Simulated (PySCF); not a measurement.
Gas-phase reaction: 2 BF3 + N2 + 6 HF = 2 BF3.NH3 + 3 F2

Computed with PySCF (xtb for GFN2) and rigid-rotor harmonic-oscillator thermochemistry at 1 bar. † marks an energy on the PBE0/def2-TZVP geometry and frequencies; other levels use their own. 6-31G* has spherical d functions here. All species are closed-shell singlets. B3LYP is the form with VWN-RPA correlation. Adducts (BF3.NH3) have no counterpoise correction, and HF, PBE, BLYP, B3LYP and PBE0 lack dispersion. BF3.NH3: computed as isolated molecules; such fragments, hydroxides, amides, oligomers or adducts are transient or little studied in the gas. The harmonic model lacks anharmonicity and excited electronic states, which grow with temperature; levels with a mode under 35 cm⁻¹ are left out. Internal rotation in BF3.NH3 is treated as a harmonic vibration of one conformer, which makes the entropy rough.

ΔH° and ΔS° at 298 K: B3LYP/6-31G* 1043 kJ, -533 J/K; B3LYP/def2-TZVP† 1317 kJ, -535 J/K; BLYP/def2-TZVP† 1278 kJ, -535 J/K; GFN2-xTB 595 kJ, -515 J/K; HF/6-31G* 1349 kJ, -540 J/K; HF/def2-TZVP† 1548 kJ, -535 J/K.

With the heat capacities included, give log10 K (1 bar) at 800, 1400, 1800, 2000, 2500 K from B3LYP/6-31G*, B3LYP/def2-TZVP†, BLYP/def2-TZVP†, GFN2-xTB, HF/6-31G*, HF/def2-TZVP†.


| T (K) | B3LYP/6-31G* | B3LYP/def2-TZVP† | BLYP/def2-TZVP† | GFN2-xTB | HF/6-31G* | HF/def2-TZVP† |
|---|---|---|---|---|---|---|
| 800 | -96.2 | -114.2 | -111.7 | -65.9 | -116.7 | -129.3 |
| 1400 | -66.9 | -77.2 | -75.7 | -48.8 | -78.9 | -85.8 |
| 1800 | -58.0 | -66.0 | -64.9 | -43.5 | -67.5 | -72.7 |
| 2000 | -54.8 | -62.1 | -61.0 | -41.6 | -63.4 | -68.1 |
| 2500 | -49.1 | -54.9 | -54.0 | -38.2 | -56.1 | -59.7 |
